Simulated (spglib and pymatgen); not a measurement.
Simulated powder pattern, Cu Kα, λ = 1.54184 Å (kinematic, ideal powder, no thermal factors, no anomalous dispersion; the 14 strongest lines at most, above 1 %, up to 2θ = 90°):

```tsv
2θ (°)	I/Imax (%)
19.34	14
20.90	11
30.35	46
32.76	9.3
32.96	100
34.15	8.6
34.62	15
36.76	42
39.16	49
41.99	9.7
45.39	16
50.87	11
54.79	27
67.06	13
```

Problem. Pick the candidate that matches the pattern.
A. Pr2CdSb4, P-4m2 (No. 115), a = b = 4.3491 Å, c = 11.0995 Å, α = β = γ = 90.00°
B. TmSbIr, Pnma (No. 62), a = 7.0735 Å, b = 4.4753 Å, c = 7.8263 Å, α = β = γ = 90.00°
C. Pr2Sb4Ir3, Pnma (No. 62), a = 16.3432 Å, b = 4.6005 Å, c = 11.0916 Å, α = β = γ = 90.00°
D. DySbIr, Pnma (No. 62), a = 7.1617 Å, b = 4.5160 Å, c = 7.8399 Å, α = β = γ = 90.00°

Solution. C, Pr2Sb4Ir3, Pnma (No. 62), a = 16.3432 Å, b = 4.6005 Å, c = 11.0916 Å, α = β = γ = 90.00°

Other candidates: TmSbIr, DFT-relaxed, Materials Project mp-1207694; Pr2CdSb4, DFT-relaxed, Materials Project mp-1219919; DySbIr, DFT-relaxed, Materials Project mp-1212836.

Structure: Materials Project mp-1202719, relaxed with DFT. By spglib and pymatgen, symprec 0.01 Å.
